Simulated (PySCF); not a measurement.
C$_{3}$H$_{8}$O, charge -1, doublet, at the geometry of the source list (a state made from the parent by changing its charge; the spin is typed, not shown lowest), with bond 10-3 at 1.6 times its length; DF-CAMB3LYP/pcseg-1 (PySCF).

The PySCF input:
```python
from pyscf import gto, scf, dft

mol = gto.M(
    atom='''
C    -1.077100    0.685900   -0.085300
C    -0.007300   -0.395100   -0.243900
C     1.376400    0.137500    0.109500
O    -0.259000   -1.496600    0.611100
H    -0.855000    1.529400   -0.732400
H    -1.103200    1.028800    0.946000
H    -2.059500    0.297200   -0.348900
H    -0.003800   -0.743100   -1.292200
H     1.383000    0.471700    1.142900
H     2.553680   -1.126980   -0.069380
H     1.638800    0.967000   -0.540300
H    -1.145400   -1.830100    0.435900
''',
    basis='pcseg-1',
    charge=-1,
    spin=1,
    verbose=4,
)

mf = dft.UKS(mol)
mf.xc = 'camb3lyp'
mf.diis = False
mf.max_cycle = 100
mf = mf.density_fit(auxbasis='def2-universal-jkfit')
mf.kernel()
```

It wrote (shortened):

```
PySCF version 2.14.0

[INPUT] verbose = 4
[INPUT] num. atoms = 12
[INPUT] num. electrons = 35
[INPUT] charge = -1
[INPUT] spin (= nelec alpha-beta = 2S) = 1
[INPUT] symmetry False subgroup None
[INPUT] Mole.unit = angstrom
[INPUT] Symbol           X                Y                Z      unit          X                Y                Z       unit  Magmom
[...]
nuclear repulsion = 133.151029050469
number of shells = 28
number of NR pGTOs = 156
number of NR cGTOs = 96
basis = pcseg-1
ecp = {}

******** <class 'pyscf.df.df_jk.DFUKS'> ********
method = DFUKS
initial guess = minao
damping factor = 0
level_shift factor = 0
DIIS disabled
SCF conv_tol = 1e-09
SCF conv_tol_grad = None
SCF max_cycles = 100
direct_scf = False
number electrons alpha = 18  beta = 17
XC library pyscf.dft.libxc version 7.1.2
    S. Lehtola, C. Steigemann, M. J. T. Oliveira, and M. A. L. Marques,  SoftwareX 7, 1–5 (2018)
XC functionals = camb3lyp
    T. Yanai, D. P. Tew, and N. C. Handy,  Chem. Phys. Lett. 393, 51 (2004)
radial grids:
    Treutler-Ahlrichs [JCP 102, 346 (1995); DOI:10.1063/1.469408] (M4) radial grids

becke partition: Becke, JCP 88, 2547 (1988); DOI:10.1063/1.454033
pruning grids: <function nwchem_prune>
grids dens level: 3
symmetrized grids: False
atomic radii adjust function: <function treutler_atomic_radii_adjust>
small_rho_cutoff = 0
Set gradient conv threshold to 3.16228e-05
tot grids = 134904
******** <class 'pyscf.df.df.DF'> ********
auxbasis = def2-universal-jkfit
Create RSH-DF object <pyscf.df.df.DF object> for omega=0.33
******** <class 'pyscf.df.df.DF'> ********
auxbasis = auxmol.basis = def2-universal-jkfit
init E= -194.271719343189

cycle= 1 E= -193.953805811006  delta_E= 0.318  |g|= 0.49  |ddm|= 2.55
cycle= 2 E= -193.931025378581  delta_E= 0.0228  |g|= 0.582  |ddm|= 2.31
cycle= 3 E= -193.876819396417  delta_E= 0.0542  |g|= 0.709  |ddm|=  1.9
cycle= 4 E= -193.73821880845  delta_E= 0.139  |g|= 0.898  |ddm|= 2.48
cycle= 5 E= -193.592943217592  delta_E= 0.145  |g|= 1.11  |ddm|= 2.69
cycle= 6 E= -193.059736728867  delta_E= 0.533  |g|= 1.51  |ddm|= 4.75
cycle= 7 E= -192.638428421169  delta_E= 0.421  |g|= 1.87  |ddm|= 5.17

cycle= 8 E= -185.548347421949  delta_E= 7.09  |g|= 3.18  |ddm|= 15.5
cycle= 9 E= -166.618463601161  delta_E= 18.9  |g|= 5.39  |ddm|= 16.6

cycle= 10 E= -114.96568713217  delta_E= 51.7  |g|= 8.76  |ddm|= 27.5
cycle= 11 E= -148.260125994612  delta_E= -33.3  |g|= 6.86  |ddm|= 28.1

cycle= 12 E= -103.71776607614  delta_E= 44.5  |g|= 8.91  |ddm|=   30

cycle= 13 E= -112.972531006681  delta_E= -9.25  |g|= 6.89  |ddm|= 30.1

cycle= 14 E= -82.9522493348162  delta_E=   30  |g|= 9.67  |ddm|= 21.1

cycle= 15 E= -113.34830545544  delta_E= -30.4  |g|= 6.79  |ddm|=   21

cycle= 16 E= -83.4463091484049  delta_E= 29.9  |g|= 9.74  |ddm|= 20.3

cycle= 17 E= -113.074094603029  delta_E= -29.6  |g|= 6.84  |ddm|= 20.3

cycle= 18 E= -83.6985756951174  delta_E= 29.4  |g|= 9.75  |ddm|= 20.1

cycle= 19 E= -112.929859869136  delta_E= -29.2  |g|= 6.86  |ddm|= 20.2

cycle= 20 E= -83.8072797714686  delta_E= 29.1  |g|= 9.75  |ddm|= 20.1

cycle= 21 E= -112.866297147519  delta_E= -29.1  |g|= 6.87  |ddm|= 20.1

cycle= 22 E= -83.8531474184855  delta_E=   29  |g|= 9.75  |ddm|= 20.1

cycle= 23 E= -112.839208811075  delta_E=  -29  |g|= 6.88  |ddm|= 20.1

cycle= 24 E= -83.8724294686948  delta_E=   29  |g|= 9.75  |ddm|= 20.1

cycle= 25 E= -112.827771349913  delta_E=  -29  |g|= 6.88  |ddm|= 20.1

cycle= 26 E= -83.8805282743075  delta_E= 28.9  |g|= 9.75  |ddm|= 20.1

cycle= 27 E= -112.822958238583  delta_E= -28.9  |g|= 6.88  |ddm|= 20.1

cycle= 28 E= -83.8839290402944  delta_E= 28.9  |g|= 9.76  |ddm|= 20.1

cycle= 29 E= -112.820935519403  delta_E= -28.9  |g|= 6.88  |ddm|= 20.1

cycle= 30 E= -83.8853569207742  delta_E= 28.9  |g|= 9.76  |ddm|= 20.1

cycle= 31 E= -112.820085946882  delta_E= -28.9  |g|= 6.88  |ddm|= 20.1

cycle= 32 E= -83.8859564228755  delta_E= 28.9  |g|= 9.76  |ddm|= 20.1

[...]

cycle= 47 E= -112.819471600035  delta_E= -28.9  |g|= 6.88  |ddm|= 20.1

cycle= 48 E= -83.8863898530421  delta_E= 28.9  |g|= 9.76  |ddm|= 20.1

cycle= 49 E= -112.819471255594  delta_E= -28.9  |g|= 6.88  |ddm|= 20.1

cycle= 50 E= -83.8863900960287  delta_E= 28.9  |g|= 9.76  |ddm|= 20.1

cycle= 51 E= -112.819471110982  delta_E= -28.9  |g|= 6.88  |ddm|= 20.1

cycle= 52 E= -83.8863901980452  delta_E= 28.9  |g|= 9.76  |ddm|= 20.1

cycle= 53 E= -112.819471050268  delta_E= -28.9  |g|= 6.88  |ddm|= 20.1

cycle= 54 E= -83.8863902408785  delta_E= 28.9  |g|= 9.76  |ddm|= 20.1

cycle= 55 E= -112.819471024779  delta_E= -28.9  |g|= 6.88  |ddm|= 20.1

cycle= 56 E= -83.8863902588596  delta_E= 28.9  |g|= 9.76  |ddm|= 20.1

cycle= 57 E= -112.819471014076  delta_E= -28.9  |g|= 6.88  |ddm|= 20.1

cycle= 58 E= -83.8863902664096  delta_E= 28.9  |g|= 9.76  |ddm|= 20.1

cycle= 59 E= -112.819471009584  delta_E= -28.9  |g|= 6.88  |ddm|= 20.1

cycle= 60 E= -83.8863902695783  delta_E= 28.9  |g|= 9.76  |ddm|= 20.1

cycle= 61 E= -112.819471007696  delta_E= -28.9  |g|= 6.88  |ddm|= 20.1

cycle= 62 E= -83.8863902709103  delta_E= 28.9  |g|= 9.76  |ddm|= 20.1

cycle= 63 E= -112.819471006905  delta_E= -28.9  |g|= 6.88  |ddm|= 20.1

cycle= 64 E= -83.8863902714684  delta_E= 28.9  |g|= 9.76  |ddm|= 20.1

cycle= 65 E= -112.819471006573  delta_E= -28.9  |g|= 6.88  |ddm|= 20.1

cycle= 66 E= -83.8863902717011  delta_E= 28.9  |g|= 9.76  |ddm|= 20.1

cycle= 67 E= -112.819471006433  delta_E= -28.9  |g|= 6.88  |ddm|= 20.1

cycle= 68 E= -83.8863902718014  delta_E= 28.9  |g|= 9.76  |ddm|= 20.1

cycle= 69 E= -112.819471006374  delta_E= -28.9  |g|= 6.88  |ddm|= 20.1

cycle= 70 E= -83.8863902718411  delta_E= 28.9  |g|= 9.76  |ddm|= 20.1

cycle= 71 E= -112.81947100635  delta_E= -28.9  |g|= 6.88  |ddm|= 20.1

cycle= 72 E= -83.8863902718597  delta_E= 28.9  |g|= 9.76  |ddm|= 20.1

cycle= 73 E= -112.819471006339  delta_E= -28.9  |g|= 6.88  |ddm|= 20.1

cycle= 74 E= -83.8863902718664  delta_E= 28.9  |g|= 9.76  |ddm|= 20.1

cycle= 75 E= -112.819471006335  delta_E= -28.9  |g|= 6.88  |ddm|= 20.1

cycle= 76 E= -83.8863902718696  delta_E= 28.9  |g|= 9.76  |ddm|= 20.1

cycle= 77 E= -112.819471006333  delta_E= -28.9  |g|= 6.88  |ddm|= 20.1

cycle= 78 E= -83.8863902718702  delta_E= 28.9  |g|= 9.76  |ddm|= 20.1

cycle= 79 E= -112.819471006333  delta_E= -28.9  |g|= 6.88  |ddm|= 20.1

cycle= 80 E= -83.8863902718714  delta_E= 28.9  |g|= 9.76  |ddm|= 20.1

cycle= 81 E= -112.819471006332  delta_E= -28.9  |g|= 6.88  |ddm|= 20.1

cycle= 82 E= -83.886390271871  delta_E= 28.9  |g|= 9.76  |ddm|= 20.1

cycle= 83 E= -112.819471006332  delta_E= -28.9  |g|= 6.88  |ddm|= 20.1

cycle= 84 E= -83.8863902718711  delta_E= 28.9  |g|= 9.76  |ddm|= 20.1

cycle= 85 E= -112.819471006332  delta_E= -28.9  |g|= 6.88  |ddm|= 20.1

cycle= 86 E= -83.886390271871  delta_E= 28.9  |g|= 9.76  |ddm|= 20.1

cycle= 87 E= -112.819471006333  delta_E= -28.9  |g|= 6.88  |ddm|= 20.1

cycle= 88 E= -83.8863902718715  delta_E= 28.9  |g|= 9.76  |ddm|= 20.1

cycle= 89 E= -112.819471006332  delta_E= -28.9  |g|= 6.88  |ddm|= 20.1

cycle= 90 E= -83.8863902718718  delta_E= 28.9  |g|= 9.76  |ddm|= 20.1

cycle= 91 E= -112.819471006331  delta_E= -28.9  |g|= 6.88  |ddm|= 20.1

cycle= 92 E= -83.8863902718715  delta_E= 28.9  |g|= 9.76  |ddm|= 20.1

cycle= 93 E= -112.819471006332  delta_E= -28.9  |g|= 6.88  |ddm|= 20.1

cycle= 94 E= -83.8863902718715  delta_E= 28.9  |g|= 9.76  |ddm|= 20.1

cycle= 95 E= -112.819471006332  delta_E= -28.9  |g|= 6.88  |ddm|= 20.1

cycle= 96 E= -83.8863902718713  delta_E= 28.9  |g|= 9.76  |ddm|= 20.1

cycle= 97 E= -112.819471006331  delta_E= -28.9  |g|= 6.88  |ddm|= 20.1

cycle= 98 E= -83.8863902718716  delta_E= 28.9  |g|= 9.76  |ddm|= 20.1

cycle= 99 E= -112.819471006332  delta_E= -28.9  |g|= 6.88  |ddm|= 20.1

cycle= 100 E= -83.8863902718712  delta_E= 28.9  |g|= 9.76  |ddm|= 20.1
SCF not converged.
SCF energy = -83.8863902718712 after 100 cycles  <S^2> = 0.75005166  2S+1 = 2.0000517
```

The run did not converge; its last values are not results.
